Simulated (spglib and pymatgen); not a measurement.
```cif
data_Ni4P4Se12
_chemical_formula_sum 'Ni4 P4 Se12'
_space_group_name_H-M_alt 'C2/m'
_space_group_IT_number 12
_space_group_name_Hall '-C 2y'
_cell_length_a 6.16036
_cell_length_b 10.67679
_cell_length_c 6.93232
_cell_angle_alpha 90.000
_cell_angle_beta 107.179
_cell_angle_gamma 90.000
loop_
_atom_site_label
_atom_site_type_symbol
_atom_site_symmetry_multiplicity
_atom_site_Wyckoff_symbol
_atom_site_fract_x
_atom_site_fract_y
_atom_site_fract_z
_atom_site_occupancy
Ni1 Ni 4 g 0.00000 0.33335 0.00000 1
P1 P 4 i 0.05641 0.00000 0.16920 1
Se1 Se 4 i 0.21845 0.50000 0.23115 1
Se2 Se 8 j 0.25639 0.17915 0.23105 1
```

Decompose the zone-centre vibrations into irreducible representations and say which are IR or Raman active.

Point group 2/m, 10 atoms in the primitive cell, 30 modes. Γ = 8Ag + 7Bg + 6Au + 9Bu. Acoustic: Au + 2Bu. IR active: 5Au + 7Bu. Raman active: 8Ag + 7Bg. Silent: none. (Labels as in phonopy's character tables, standard setting.)

State what symmetry allows for the dielectric, piezoelectric and elastic tensors.

Point group: 2/m
Centre of inversion: yes
Chiral (Sohncke) group: no
Spontaneous polarisation: forbidden
Dielectric tensor: 4 independent; non-zero ε11, ε22, ε33, ε13
Piezoelectric tensor: all zero
Elastic tensor: 13 independent; non-zero C11, C12, C13, C15, C22, C23, C25, C33, C35, C44, C46, C55, C66

(Cartesian frame: b along y, a along x; Voigt indices.)

Structure: Materials Project mp-1079754, relaxed with DFT. Analysis: spglib and pymatgen, 0.01 Å.
